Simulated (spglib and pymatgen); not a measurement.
Space group Pm-3m (No. 221); a = 3.1750 Å, b = 3.1750 Å, c = 3.1750 Å, α = 90.00°, β = 90.00°, γ = 90.00°

```csv
atom,site,symmetry,x,y,z
Ta,1a,m-3m,0.0000,0.0000,0.0000
Tc,1b,m-3m,0.5000,0.5000,0.5000
```

The cell is strained by -2 % along [110]; perpendicular directions and fractional coordinates are kept.

Question: What space group results, and how do the sites split?

Answer: Orthorhombic, point group mmm (order 8, from 48), Pearson symbol oS4. (No energy is implied.) Sites in one of the equivalent settings:

Space group Cmmm (No. 65); a = 4.400 Å, b = 4.490 Å, c = 3.175 Å, α = β = γ = 90.00°

```csv
atom,site,symmetry,x,y,z
Ta,2a,mmm,0.0000,0.0000,0.0000
Tc,2c,mmm,0.0000,0.5000,0.5000
```

The structure is the DFT-relaxed one (GGA, GGA+U or r2SCAN) of Materials Project entry mp-11572. By spglib and pymatgen, symprec 0.01 Å.
